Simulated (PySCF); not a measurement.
Gas-phase reaction: 3 SiH₃ + 4 C₃H₆ (propylene) = 3 (CH₃)₃SiH + C₃H₃ (propargyl)

Energies from PySCF (xtb for GFN2), thermal terms from the rigid-rotor harmonic-oscillator model, ideal gas at 1 bar. † marks an energy on the PBE0/def2-TZVP geometry and frequencies; other levels use their own. Open shells (unrestricted): SiH₃ (multiplicity 2), C₃H₃ (propargyl) (multiplicity 2); the rest are closed-shell singlets. GFN2 has no spin-polarisation term. Warning, spin contamination: C₃H₃ (propargyl) (HF/def2-TZVP†).

M06-2X/def2-TZVP† gives ΔH°(298 K) = -759 kJ.

Q: What do GFN2-xTB, ωB97M-V/def2-TZVP†, HF/def2-TZVP† give?

A: GFN2-xTB: -367 kJ; ωB97M-V/def2-TZVP†: -797 kJ; HF/def2-TZVP†: -610 kJ. For scale, ΔH°(298 K) is -759 kJ at this level, -797 kJ at ωB97M-V/def2-TZVP†, and runs from -835 to -367 kJ over the 18 levels computed.
